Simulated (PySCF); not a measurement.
Gas-phase reaction: 3 GeF₄ + GeCl₂ ⇌ 4 GeF₃ + Cl₂

Energies from PySCF, thermal terms from the rigid-rotor harmonic-oscillator model, ideal gas at 1 bar. † marks an energy on the PBE0/def2-TZVP geometry and frequencies; other levels use their own. 6-31G* has spherical d functions here. Open shells (unrestricted): GeF₃ (multiplicity 2); the rest are closed-shell singlets. B3LYP is the form with VWN-RPA correlation. Ge: all electrons, no relativistic terms. GeF₃: computed as isolated molecules; such fragments, hydroxides, amides, oligomers or adducts are transient or little studied in the gas. The harmonic model lacks anharmonicity and excited electronic states, which grow with temperature; levels with a mode under 35 cm⁻¹ are left out.

ΔH° and ΔS° at 298 K: B3LYP/def2-TZVP† 719 kJ, 217 J/K; HF/6-31G* 714 kJ, 216 J/K; M06-2X/def2-TZVP† 775 kJ, 217 J/K; PBE0/def2-QZVP† 736 kJ, 217 J/K; PBE0/def2-TZVP 739 kJ, 217 J/K.

**Question.** With the heat capacities included, give log10 K (1 bar) at 500, 800, 1000, 1200, 1400 K from B3LYP/def2-TZVP†, HF/6-31G*, M06-2X/def2-TZVP†, PBE0/def2-QZVP†, PBE0/def2-TZVP.

**Answer.** 
```csv
T (K),B3LYP/def2-TZVP†,HF/6-31G*,M06-2X/def2-TZVP†,PBE0/def2-QZVP†,PBE0/def2-TZVP
500,-63.8,-63.3,-69.6,-65.5,-65.9
800,-35.7,-35.4,-39.3,-36.8,-37.0
1000,-26.4,-26.2,-29.3,-27.2,-27.4
1200,-20.2,-20.0,-22.6,-20.9,-21.0
1400,-15.7,-15.6,-17.8,-16.4,-16.5
```
